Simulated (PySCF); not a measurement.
Gas-phase reaction: SiF₃ + 2 H ⇌ SiH₂F + 2 F

Energies from PySCF (xtb for GFN2), thermal terms from the rigid-rotor harmonic-oscillator model, ideal gas at 1 bar. † marks an energy on the PBE0/def2-TZVP geometry and frequencies; other levels use their own. MP2 and CCSD(T) freeze the core. 6-31G* has spherical d functions here. Open shells (unrestricted): SiF₃ (multiplicity 2), H (multiplicity 2), SiH₂F (multiplicity 2), F (multiplicity 2). GFN2 has no spin-polarisation term. Spin-orbit splitting is ignored; it lowers the true energy and changes the entropy of F. B3LYP is the form with VWN-RPA correlation. SiH₂F: computed as isolated molecules; such fragments, hydroxides, amides, oligomers or adducts are transient or little studied in the gas. MP2 isn't extrapolated to the basis-set limit. CCSD(T) isn't extrapolated to the basis-set limit.

```csv
level,"ΔH°(298 K), kJ"
B3LYP/6-31G*,[?]
B3LYP/def2-TZVP†,503
BLYP/def2-TZVP†,[?]
CCSD(T)/def2-TZVPP†,510
GFN2-xTB,[?]
MP2/def2-TZVPP†,[?]
LDA/def2-TZVP†,663
ωB97M-V/def2-TZVP†,525
```

Question: Fill in the missing entries.

Answer: 
- B3LYP/6-31G*, ΔH°(298 K), kJ: 491
- BLYP/def2-TZVP†, ΔH°(298 K), kJ: 525
- GFN2-xTB, ΔH°(298 K), kJ: 281
- MP2/def2-TZVPP†, ΔH°(298 K), kJ: 597
